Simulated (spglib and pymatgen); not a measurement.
The cell below is in an arbitrary setting: basis, origin, orientation and order of atoms are not standard.

```
CELL_PARAMETERS angstrom
      3.68355     0.00000    -9.13478
      3.68355     3.68355     9.13478
      3.68355     0.00000     9.13478
ATOMIC_POSITIONS crystal
  Br 0.87930 0.03860 0.11242
  Br 0.79724 0.53860 0.19448
  Br 0.37930 0.03860 0.61242
  Br 0.29724 0.53860 0.69448
  O  0.96327 0.03860 0.52845
  O  0.46327 0.03860 0.02845
  O  0.71327 0.53860 0.77845
  O  0.21327 0.53860 0.27845
  Yb 0.64032 0.03860 0.35141
  Yb 0.14032 0.03860 0.85141
  Yb 0.03623 0.53860 0.95550
  Yb 0.53623 0.53860 0.45550
```

Find the space group, the conventional cell and the occupied Wyckoff positions.

Tetragonal, point group 4/mmm, Pearson symbol tP6; the primitive cell holds 6 atoms. Sites, in one of the equivalent choices of origin:

Space group P4/nmm, origin choice 1 (No. 129); a = 3.684 Å, b = 3.684 Å, c = 9.135 Å, α = 90.00°, β = 90.00°, γ = 90.00°

| atom | site | symmetry | x | y | z |
|---|---|---|---|---|---|
| Yb | 2c | 4mm | 0.5000 | 0.0000 | 0.1459 |
| Br | 2c | 4mm | 0.0000 | 0.5000 | 0.3321 |
| O | 2a | -4m2 | 0.0000 | 0.0000 | 0.0000 |

Coordinates from mp-601693 of the Materials Project (computed, not measured). Analysis: spglib and pymatgen, 0.01 Å.
